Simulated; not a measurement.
Some atoms of an NVE trajectory of GaN (zinc blende; a metastable form), cell Ga32N32, started from the crystal [in the run: it stayed crystalline; mean temperature 289 K (target 300 K); density 6.10 g/cm³; mean pressure 0.4 GPa against a target of 0]; time step 1.5 fs, velocity Verlet. Calculation: r2SCAN (plane waves, PAW). On the run's last frame a denser k-mesh moved the forces by 0.010 eV/Å rms, the static pressure by 0.21 GPa and the free energy by -30 meV/atom, which is about how far such values are converged.

```csv
atom,mass (u),x y z (Å),v (Å/fs),F (eV/Å)
Ga22,69.723,0.04221 6.66696 2.34740,0.000690 -0.000302 -0.001476,-0.6301 -0.3396 -0.9691
Ga32,69.723,2.16333 6.68832 4.63816,0.000145 0.001250 -0.003391,0.4277 0.1445 -0.4885
Ga40,69.723,6.72023 2.21605 0.19179,0.002457 0.003828 0.002350,-0.8030 -0.0807 -0.9737
N49,14.007,5.53350 5.55293 3.43743,0.013278 -0.000239 0.001449,-0.8426 0.7125 0.8566
N52,14.007,7.87823 7.75520 3.42460,-0.002762 -0.008743 -0.002416,-0.3073 0.7871 0.0564
Ga53,69.723,4.45291 4.51692 0.10685,0.000690 0.001354 -0.000181,0.4657 -0.3824 -0.2756
Ga55,69.723,6.65649 4.43213 2.43629,-0.000795 -0.002668 -0.000088,0.2862 0.6892 -1.2681
N58,14.007,5.63548 7.79626 5.64607,-0.005042 -0.000613 -0.002820,-0.8937 0.3062 0.1112
```

### Question
Give their positions one step later.

### Answer
x' = x + vΔt + FΔt²/(2m), with 1 eV/(Å·u) = 0.0096485 Å/fs².
```csv
atom,x' y' z' (Å)
Ga22,0.04315 6.66646 2.34503
Ga32,2.16361 6.69021 4.63300
Ga40,6.72379 2.22178 0.19516
N49,5.55276 5.55313 3.44026
N52,7.87385 7.74269 3.42102
Ga53,4.45402 4.51890 0.10653
Ga55,6.65535 4.42824 2.43596
N58,5.62723 7.79558 5.64192
```
